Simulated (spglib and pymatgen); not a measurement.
```cif
data_In8Ir4Nd4
_chemical_formula_sum 'Nd4 In8 Ir4'
_space_group_name_H-M_alt 'Cmcm'
_space_group_IT_number 63
_space_group_name_Hall '-C 2c 2'
_cell_length_a 4.37740
_cell_length_b 10.42022
_cell_length_c 8.01938
_cell_angle_alpha 90.000
_cell_angle_beta 90.000
_cell_angle_gamma 90.000
loop_
_atom_site_label
_atom_site_type_symbol
_atom_site_symmetry_multiplicity
_atom_site_Wyckoff_symbol
_atom_site_fract_x
_atom_site_fract_y
_atom_site_fract_z
_atom_site_occupancy
Nd1 Nd 4 c 0.00000 0.06925 0.75000 1
In1 In 8 f 0.00000 0.64588 0.05113 1
Ir1 Ir 4 c 0.00000 0.21966 0.25000 1
```

Question: How many optical modes are there at Γ, of which symmetry, and which show in IR and Raman spectra?

Answer: Point group mmm, 8 atoms in the primitive cell, 24 modes. Γ = 4Ag + 3B1g + B2g + 4B3g + Au + 4B1u + 4B2u + 3B3u. Acoustic: B1u + B2u + B3u. IR active: 3B1u + 3B2u + 2B3u. Raman active: 4Ag + 3B1g + B2g + 4B3g. Silent: Au. (Labels as in phonopy's character tables, standard setting.)

The structure is the DFT-relaxed one (GGA, GGA+U or r2SCAN) of Materials Project entry mp-20914. Analysis: spglib and pymatgen, 0.01 Å.
